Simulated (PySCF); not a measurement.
Gas-phase reaction: 2 SnH2 + Cl2 ⇌ 2 SnHCl + H2

Method: PySCF energies plus ideal-gas RRHO corrections (1 bar). † marks an energy on the PBE0/def2-TZVP geometry and frequencies. MP2 and CCSD(T) freeze the core. All species are closed-shell singlets. B3LYP is the form with VWN-RPA correlation. Sn: scalar-relativistic def2 core potential, no spin-orbit coupling. SnH2, SnHCl: computed as isolated molecules; such fragments, hydroxides, amides, oligomers or adducts are transient or little studied in the gas. MP2 isn't extrapolated to the basis-set limit; its ΔH°(298 K) is -444.3 kJ in def2-SVP and -454.5 kJ in def2-TZVPP. CCSD(T) isn't extrapolated to the basis-set limit; its ΔH°(298 K) is -418.9 kJ in def2-SVP and -424.5 kJ in def2-TZVPP. The harmonic model lacks anharmonicity and excited electronic states, which grow with temperature; levels with a mode under 35 cm⁻¹ are left out.

ΔH° and ΔS° at 298 K: B3LYP/def2-TZVP† -429 kJ, -4 J/K; BLYP/def2-TZVP† -427 kJ, -4 J/K; CCSD(T)/def2-SVP† -419 kJ, -4 J/K; M06-2X/def2-TZVP† -456 kJ, -4 J/K; MP2/def2-TZVPP† -454 kJ, -4 J/K.

Question: With the heat capacities included, give log10 K (1 bar) at 600, 1000, 1200, 1800, 2500 K from B3LYP/def2-TZVP†, BLYP/def2-TZVP†, CCSD(T)/def2-SVP†, M06-2X/def2-TZVP†, MP2/def2-TZVPP†.

Answer: 
| T (K) | B3LYP/def2-TZVP† | BLYP/def2-TZVP† | CCSD(T)/def2-SVP† | M06-2X/def2-TZVP† | MP2/def2-TZVPP† |
|---|---|---|---|---|---|
| 600 | 37.3 | 37.1 | 36.4 | 39.6 | 39.5 |
| 1000 | 22.5 | 22.3 | 21.9 | 23.8 | 23.8 |
| 1200 | 18.8 | 18.6 | 18.3 | 19.9 | 19.8 |
| 1800 | 12.6 | 12.5 | 12.3 | 13.3 | 13.3 |
| 2500 | 9.1 | 9.0 | 8.9 | 9.6 | 9.6 |
